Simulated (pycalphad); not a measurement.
**Effect of Cu content in Mg-Cu-Al**

All values are pycalphad results on the COST 507 light-alloy database (1999) (1 atm), not direct measurements. The data set is of 1999 and partly superseded. Amounts are mole fractions of atoms.

Problem. One of these alloys has its liquidus at 842 K, its solidus at 754 K, and holds hcp 0.82, LAVES_C15 0.15, CUMG2 0.04 at 470 K. Which?
(A) Mg-6.575Cu-3.269Al (wt.%)
(B) Mg-23.42Cu-2.915Al (wt.%)
(C) Mg-18.22Cu-3.024Al (wt.%)
(D) Mg-32.78Cu-2.718Al (wt.%)
(E) Mg-40.93Cu-2.546Al (wt.%)

Solution. C, Mg-18.22Cu-3.024Al (wt.%). The others: Mg-6.575Cu-3.269Al (wt.%), liquidus 886, solidus 801; Mg-23.42Cu-2.915Al (wt.%), liquidus 818, solidus 754; Mg-32.78Cu-2.718Al (wt.%), liquidus 811, solidus 754; Mg-40.93Cu-2.546Al (wt.%), liquidus 867, solidus 754

Database names, with the compositions (at.%) that they take in these runs: LAVES_C15: Cu 38-47 Mg 33 Al 19-29; CUMG2: Mg 67 Cu 33.
